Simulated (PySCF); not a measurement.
Method: PySCF with PBE-D3(BJ)/def2-TZVP // BP86-D3(BJ)/def2-SVP. Isolated molecules, 0 K electronic values unless said otherwise. One relaxed conformer stands for a flexible species; it need not be the lowest. 

Reference species: [Zr(OH)4] (neutral, multiplicity 1).

```json
{
  "HOMO–LUMO gap": "6.12 eV",
  "mean_distance_from_the_central_atom_to_its_bonded_neighbours": "1.940 Å"
}
```

Changed species: [Ti(OH)4] (M = Ti; the reference has M = Zr).

### Question
Predict the effect on the HOMO–LUMO gap and mean distance from the central atom to its bonded neighbours.

### Answer
the HOMO–LUMO gap drops by 1.04 eV, to 5.08 eV; the mean distance from the central atom to its bonded neighbours falls by 0.130 Å, to 1.810 Å.
